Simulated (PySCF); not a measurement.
Isomers of C3H8O. Isolated molecules, 0 K electronic values unless said otherwise. One relaxed conformer stands for each flexible species; it need not be the lowest. Strings in code marks are SMILES.

Quantity: electronic energy of isomers of C3H8O relative to `CC(C)O` (C–C–O–H torsion 178°), in eV.

Level 1: B3LYP/6-31G* // B3LYP-D3(BJ)/def2-TZVP (PySCF)
Level 2: PBE/6-31G* // B3LYP-D3(BJ)/def2-TZVP (PySCF)
Level 3: HF/3-21G // B3LYP-D3(BJ)/def2-TZVP (PySCF)
Level 4: HF/STO-3G // B3LYP-D3(BJ)/def2-TZVP (PySCF)

```json
[
 {"species": "`CCCO` (C–C–C–O torsion -178°, C–C–O–H torsion -59°)", "level 1": "0.138", "level 2": "0.141", "level 3": "0.144", "level 4": "0.073"},
 {"species": "`CCOC` (C–C–O–C torsion 73°)", "level 1": "0.294", "level 2": "0.320", "level 3": "0.347", "level 4": "-0.005"}
]
```
